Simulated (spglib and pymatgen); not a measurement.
Film: Dy2C(NO)2, P-3m1 (No. 164), a = b = 3.7369 Å, c = 8.2014 Å, α = β = 90.00°, γ = 120.00°.

Substrate: GaN, P6₃mc (No. 186), a = b = 3.1889 Å, c = 5.1924 Å, α = β = 90.00°, γ = 120.00°; face (100).

Task: How well do low-index faces of Dy2C(NO)2 match GaN (100)? Give a small common cell within about 3 % in length and 1 % in angle.

Result: This is not unique; one that fits is lattice matching after Zur and McGill, cells up to 250 Å², about 3 % in length and 1 % in angle, strain as put on the film; geometry alone, chemistry at the interface ignored.

```csv
film face,film meshes,substrate meshes,area (Å²),side 1 (Å),side 2 (Å),angle (°),strain 1 (%),strain 2 (%)
(001),11,8,132.5,6.38,21.01,81.3,-1.5,+1.0
(100),none,–,–,–,–,–,–,–
(110),none,–,–,–,–,–,–,–
(012),5,12,198.7,10.38,19.13,90.0,-0.6,+2.4
```

GaN: Structure: Materials Project mp-804, relaxed with DFT.

Coordinates from mp-13038 of the Materials Project (computed, not measured). (spglib and pymatgen; tolerance 0.01 Å.)
